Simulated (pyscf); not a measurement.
7 gas-phase steps of one pattern: four-centre exchange on the singlet surface, Br–H + H–Sn or Cl–H + Ge–H or Cl–H + H–Si or F–H + H–Si or F–H + H–Sn broken and Br–Sn + H–H or Cl–Ge + H–H or Cl–Si + H–H or F–Si + H–H or F–Sn + H–H formed. PySCF, gas phase, ωB97X-D3(BJ)/def2-SVP geometries. Electronic energies in kcal/mol, from the separated reactants; ΔE‡ and ΔE at ωB97M-D3(BJ)/def2-TZVP. Rows were drawn at random from the steps of this pattern with a verified saddle, stable references and no exit in the data more than 5 kcal/mol lower.

```
row                                                      step     ΔE   ΔE‡
---  --------------------------------------------------------  -----  ----
1                           H₃Si–SiH₃ + HF → F–SiH₂–SiH₃ + H₂  -24.1  31.1
2                     H₂N–SiH₂–Cl + HCl → H₂N–SiH(Cl)–Cl + H₂  -19.6  32.3
3                          H₃C–SiH₃ + HCl -> H₃C–SiH₂–Cl + H₂  -19.5  33.9
4                         H₃Sn–SnH₃ + HBr → Br–SnH₂–SnH₃ + H₂  -19.5  28.6
5    H₃Si–SiH₂–SiH₂–SiH₃ + HCl -> H₃Si–SiH₂–SiH(SiH₃)–Cl + H₂  -16.3     ?
6                         H₃Si–GeH₃ + HCl → H₃Si–GeH₂–Cl + H₂  -11.8  36.4
7                           H₃Sn–SnH₃ + HF → F–SnH₂–SnH₃ + H₂   -8.5  27.1
```

### Question
Fit ΔE‡ = a + b·ΔE to the other rows and predict row 5.

### Answer
Over the 6 complete rows the means are -17.2 (ΔE) and 31.6 (ΔE‡); least squares gives b = -0.06 and a = 30.5 kcal/mol, with residuals of 3.1 kcal/mol (root mean square; largest 5.2, row 6). For row 5: 30.5 + -0.06 × (-16.3) = 31.5 kcal/mol. The computed barrier is 29.9 kcal/mol, 1.6 under the line. The scatter is large against the spread of the barriers, so the line says little here. Each barrier is that of the saddle found. Elements up to Kr have no core potential and no relativistic terms here. Elements past Kr carry the def2 core potentials, without spin-orbit coupling.
